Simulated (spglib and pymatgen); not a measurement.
# Ba₂TaCrO₆: a form to analyse

A powder of Ba$_{2}$TaCrO$_{6}$ is hexagonal.

Simulated powder pattern, Cu Kα1, λ = 1.54056 Å (kinematic, ideal powder, no thermal factors, no anomalous dispersion; the 18 strongest lines at most, above 1 %, up to 2θ = 90°):

```csv
2θ (°),I/Imax (%)
9.23,9.1
25.65,8.9
29.27,91
30.70,100
33.20,18
42.93,47
45.85,13
50.98,11
53.70,34
54.58,20
56.19,8.8
57.58,7.7
60.70,8.9
63.94,18
69.56,9.6
71.84,15
88.20,9.2
88.92,11
```

Problem. Assign Miller indices and find the cell.

Solution. Centring P, a = b = 5.8195 Å, c = 19.1464 Å, α = β = 90.00°, γ = 120.00°. Lines: 9.23° (0002), 25.65° (1 0 -1 4), 29.27° (1 0 -1 5), 30.70° (1 1 -2 0), 33.20° (1 0 -1 6), 42.93° (2 0 -2 5), 45.85° (2 0 -2 6), 50.98° (1 0 -1 10), 53.70° (2 1 -3 5), 54.58° (3 0 -3 0), 56.19° (2 1 -3 6), 57.58° (1 1 -2 10), 60.70° (2 0 -2 10), 63.94° (2 2 -4 0), 69.56° (2 1 -3 10), 71.84° (3 1 -4 5), 88.20° (3 2 -5 5), 88.92° (4 1 -5 0). The structure behind the pattern has space group P6₃/mmc (No. 194); the lines alone need not fix it.

The structure is the DFT-relaxed one (GGA, GGA+U or r2SCAN) of Materials Project entry mp-31630. Analysis: spglib and pymatgen, 0.01 Å.
